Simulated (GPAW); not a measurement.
# Polarising 1T-NiTe2 monolayer with a field along the normal

The dipole of the cell at several fields, atoms fixed. What does the strongest field give, and what length does the slope stand for?

**Method.** GPAW 26.7.0, plane waves (400 eV), PAW setups, PBE, 9×9 mesh, a dipole layer in the vacuum; geometry relaxed without an applied field with GPAW. The cell's area is 12.27 Å², and e/ε0 = 180.95 V Å.

Results, with one row withheld:

```
field (V/Å)  dipole (e Å)
       −0.2       −0.0766
       −0.1       −0.0383
      −0.05       −0.0191
       0.05        0.0191
        0.1        0.0383
        0.2        0.0766
        0.3             ?
```

To predict: What is the dipole at 0.3 V/Å?

**Working.** A line through the 6 points has the slope α = 0.383 e Å per V/Å and the intercept p₀ = 0.0000 e Å (r.m.s. residual 2.8e−05). At 0.3 V/Å it gives p = 0.0000 + 0.383 × 0.3 = 0.1149 e Å; the run gives 0.1150 e Å, so the response stays linear to 0.1 % of the induced part. Dividing by ε0 and the area: α/(ε0 A) = 0.383 × 180.95 / 12.27 = 5.65 Å, against 2.75 Å between the outer nuclei.

Caveats: This is the electronic response alone; ions that move would add to it in polar layers. No run was spin-polarised, so magnetic states weren't tested. Spin-orbit coupling is left out, which matters for the heavier atoms here.

Wall times in the study that this comes from, which may hold more runs than are used here (GPAW, PBE, NiTe2, 3 atoms, k-mesh 9×9), all on 1 thread of Arm Neoverse V2, shared host:

| run | cutoff | runs | wall time |
| --- | --- | --- | --- |
| relaxation | 600 eV | 1 | 8.1 min |
| whole script | 400 eV | 8 | 28 s to 2.3 min each |

[Logs are printed without paths, hosts, clocks, repeated set-up lines and the standing remarks that a program may print on its own settings, such as how far it seeks lower states.]
